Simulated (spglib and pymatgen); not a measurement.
Space group C2/m (No. 12); a = 21.7687 Å, b = 3.9407 Å, c = 12.6881 Å, α = γ = 90.00°, β = 122.99°

```tsv
atom	site	symmetry	x	y	z
Y	4i	m	0.2350	0.0000	0.1858
Y	4i	m	0.3090	0.0000	0.6272
Y	4i	m	0.1376	0.0000	0.5570
C	4i	m	0.2807	0.0000	0.4039
I	4i	m	0.1610	0.0000	0.8289
I	4i	m	0.0571	0.0000	0.2759
I	2d	2/m	0.0000	0.5000	0.5000
I	4i	m	0.1095	0.5000	0.0645
```

Task: Expand the sites to the full conventional cell.

Result: 30 atoms, in fractional coordinates:

| atom | x | y | z |
|---|---|---|---|
| Y | 0.2350 | 0.0000 | 0.1858 |
| Y | 0.2650 | 0.5000 | 0.8142 |
| Y | 0.7350 | 0.5000 | 0.1858 |
| Y | 0.7650 | 0.0000 | 0.8142 |
| Y | 0.1910 | 0.5000 | 0.3728 |
| Y | 0.3090 | 0.0000 | 0.6272 |
| Y | 0.6910 | 0.0000 | 0.3728 |
| Y | 0.8090 | 0.5000 | 0.6272 |
| Y | 0.1376 | 0.0000 | 0.5570 |
| Y | 0.3624 | 0.5000 | 0.4430 |
| Y | 0.6376 | 0.5000 | 0.5570 |
| Y | 0.8624 | 0.0000 | 0.4430 |
| C | 0.2193 | 0.5000 | 0.5961 |
| C | 0.2807 | 0.0000 | 0.4039 |
| C | 0.7193 | 0.0000 | 0.5961 |
| C | 0.7807 | 0.5000 | 0.4039 |
| I | 0.1610 | 0.0000 | 0.8289 |
| I | 0.3390 | 0.5000 | 0.1711 |
| I | 0.6610 | 0.5000 | 0.8289 |
| I | 0.8390 | 0.0000 | 0.1711 |
| I | 0.0571 | 0.0000 | 0.2759 |
| I | 0.4429 | 0.5000 | 0.7241 |
| I | 0.5571 | 0.5000 | 0.2759 |
| I | 0.9429 | 0.0000 | 0.7241 |
| I | 0.0000 | 0.5000 | 0.5000 |
| I | 0.5000 | 0.0000 | 0.5000 |
| I | 0.1095 | 0.5000 | 0.0645 |
| I | 0.3905 | 0.0000 | 0.9355 |
| I | 0.6095 | 0.0000 | 0.0645 |
| I | 0.8905 | 0.5000 | 0.9355 |

Coordinates from mp-23440 of the Materials Project (computed, not measured). By spglib and pymatgen, symprec 0.01 Å.
